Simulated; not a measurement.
**Sensitivity of a calculation on a (001) slab of KF (parent structure as set up here; 4 atoms in the cell) to its settings**

```
CELL_PARAMETERS angstrom
      4.36949     0.00000     0.00000
     -2.18474     3.78409     0.00000
      0.00000     0.00000    18.56750
ATOMIC_POSITIONS crystal
  K  0.99511 0.99695 0.62236
  K  0.00098 0.99850 0.46026
  F  0.34120 0.66785 0.37645
  F  0.66271 0.33670 0.54092
```

Base run A: PBE run with an electronic-structure code, self-consistent single point.

Its settings: basis.ecutwfc = 30.9 Ry; kpoints.mp_grid.grid = 9 9 1; hamiltonian.xc = pbe; hamiltonian.pseudopotentials = {kind: paw} (the program's default PAW files); scf.occupations.method = gaussian; scf.occupations.width = 0.02 Ry.

The starting cell was generated: these elements placed on a structure prototype, without a prior relaxation; it need not be a known phase or ordering of this composition. The slab is cut from that crystal, and its faces are unrelaxed. Its atoms were displaced at random. Spin polarisation is off, though cut faces can carry moments; the slab shows no gap. The two faces of this cut differ, and no dipole correction was used. In the base run, forces exceed 1 eV/Å.

ΔF is the free energy per atom less that of run A. A dash stands where there is no value to compare (another energy zero or no entropy term, no result, no spin, no clean gap, or a mesh too coarse for one). Total energies depend on the potentials, the functional and any Hubbard or dispersion term, so they are compared only between runs that share all of them.

Run A gave: largest force (eV/Å) 1.924; k-points 41; valence electrons 32.

Runs:
- B: hamiltonian.xc: pbe → rpbe; hamiltonian.dispersion: default → d3bj [RPBE-D3BJ]
- C: crystal.symmetry.detect: default → false
- D: scf.occupations.width: 0.02 Ry → 0.0001 Ry
- E: 2 x 1 x 1 supercell, mesh divided and rounded up; kpoints.mp_grid.grid: 9 9 1 → 5 9 1
- F: scf.mixing.preconditioner: default (the program chose LDOS) → resta; scf.mixing.eps_inf: default → 5
- G: scf.mixing.algorithm: default (the program chose MSR1) → anderson
- H: scf.mixing.algorithm: default (the program chose MSR1) → broyden; scf.mixing.beta: default → 0.5

Q: What does run D change against A?

A: The free energy rises by 25.0 meV/atom and the largest force goes from 1.924 to 1.970 eV/Å.

Q: What does run B change against A?

A: The largest force goes from 1.924 to 1.643 eV/Å.

```json
[
 {"run": "A", "ΔF (meV/atom)": "0.00", "largest force (eV/Å)": "1.924", "k-points": "41", "valence electrons": "32"},
 {"run": "B", "ΔF (meV/atom)": "–", "largest force (eV/Å)": "1.643", "k-points": "41", "valence electrons": "32"},
 {"run": "C", "ΔF (meV/atom)": "0.00", "largest force (eV/Å)": "1.924", "k-points": "41", "valence electrons": "32"},
 {"run": "D", "ΔF (meV/atom)": "25.0", "largest force (eV/Å)": "1.970", "k-points": "41", "valence electrons": "32"},
 {"run": "E", "ΔF (meV/atom)": "-0.02", "largest force (eV/Å)": "1.924", "k-points": "23", "valence electrons": "64"},
 {"run": "F", "ΔF (meV/atom)": "0.00", "largest force (eV/Å)": "1.924", "k-points": "41", "valence electrons": "32"},
 {"run": "G", "ΔF (meV/atom)": "0.00", "largest force (eV/Å)": "1.924", "k-points": "41", "valence electrons": "32"},
 {"run": "H", "ΔF (meV/atom)": "0.00", "largest force (eV/Å)": "1.924", "k-points": "41", "valence electrons": "32"}
]
```

Keys are those of the program.
